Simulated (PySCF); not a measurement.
Computed IR spectrum (relative IR intensity) of a molecule CH4GeO2. The structure is a stationary point at B3LYP-D3(BJ)/def2-SVP. Other conformers were not sampled. Level of theory: B3LYP-D3(BJ)/def2-SVP (PySCF). Frequencies are harmonic and unscaled.

```csv
ν (cm⁻¹),relative intensity
53,6.9
122,11
185,63
404,14
649,11
693,75
786,82
844,38
870,9.2
908,52
1360,17
1802,92
2111,69
2155,62
2806,100
3847,43
```

Q: Which structure fits?
A. O=[C](O)[GeH3]
B. O=[CH][GeH2][OH]
C. O=C[O][GeH3]
D. C1[O][GeH2][O]1

A: B, O=[CH][GeH2][OH]
